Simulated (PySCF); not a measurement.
Gas-phase reaction: 6 SiOF₂ → 4 SiF₃ + 2 O₂ + Si₂O₂

Energies from PySCF (xtb for GFN2), thermal terms from the rigid-rotor harmonic-oscillator model, ideal gas at 1 bar. † marks an energy on the PBE0/def2-TZVP geometry and frequencies; other levels use their own. MP2 freezes the core. 6-31G* has spherical d functions here. Open shells (unrestricted): SiF₃ (multiplicity 2), O₂ (multiplicity 3); the rest are closed-shell singlets. GFN2 has no spin-polarisation term. B3LYP is the form with VWN-RPA correlation. SiOF₂, Si₂O₂: computed as isolated molecules; such fragments, hydroxides, amides, oligomers or adducts are transient or little studied in the gas. MP2 isn't extrapolated to the basis-set limit; its ΔH°(298 K) is 897.8 kJ in def2-SVP and 1075.6 kJ in def2-TZVPP. The harmonic model lacks anharmonicity and excited electronic states, which grow with temperature; levels with a mode under 35 cm⁻¹ are left out.

ΔH° and ΔS° at 298 K: B3LYP/6-31G* 800 kJ, 150 J/K; GFN2-xTB 2470 kJ, 158 J/K; HF/6-31G* 501 kJ, 152 J/K; HF/def2-TZVP† 567 kJ, 149 J/K; MP2/def2-TZVPP† 1076 kJ, 149 J/K.

Task: With the heat capacities included, give log10 K (1 bar) at 600, 800, 1200, 1800, 2000 K from B3LYP/6-31G*, GFN2-xTB, HF/6-31G*, HF/def2-TZVP†, MP2/def2-TZVPP†.

Result: 
```json
[
 {"T (K)": "600", "B3LYP/6-31G*": "-61.8", "GFN2-xTB": "-206.6", "HF/6-31G*": "-35.6", "HF/def2-TZVP†": "-41.5", "MP2/def2-TZVPP†": "-85.8"},
 {"T (K)": "800", "B3LYP/6-31G*": "-44.3", "GFN2-xTB": "-152.8", "HF/6-31G*": "-24.7", "HF/def2-TZVP†": "-29.1", "MP2/def2-TZVPP†": "-62.3"},
 {"T (K)": "1200", "B3LYP/6-31G*": "-26.9", "GFN2-xTB": "-98.9", "HF/6-31G*": "-13.7", "HF/def2-TZVP†": "-16.7", "MP2/def2-TZVPP†": "-38.9"},
 {"T (K)": "1800", "B3LYP/6-31G*": "-15.3", "GFN2-xTB": "-63.0", "HF/6-31G*": "-6.4", "HF/def2-TZVP†": "-8.5", "MP2/def2-TZVPP†": "-23.3"},
 {"T (K)": "2000", "B3LYP/6-31G*": "-13.0", "GFN2-xTB": "-55.8", "HF/6-31G*": "-5.0", "HF/def2-TZVP†": "-6.9", "MP2/def2-TZVPP†": "-20.2"}
]
```
